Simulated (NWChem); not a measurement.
```
           SMILES    formula       geometry optimised at
-  --------------  ---------  --------------------------
A    Cl[SiH]1COC1  C2H5ClOSi  B3LYP/6-31G* (spherical d)
B  Cl[Si@@H]1CCO1  C2H5ClOSi  B3LYP/6-31G* (spherical d)
C  CC(=O)[SiH2]Cl  C2H5ClOSi  B3LYP/6-31G* (spherical d)
D  C=C(Cl)[SiH2]O  C2H5ClOSi  B3LYP/6-31G* (spherical d)
```

Task: Rank by dipole moment, lowest first, as NWChem gives it at PW6B95/def2-TZVP. Flexible species stand in one conformer each, which need not be the lowest.

Result: A (0.18 D), D (0.69 D), C (1.35 D), B (2.45 D)
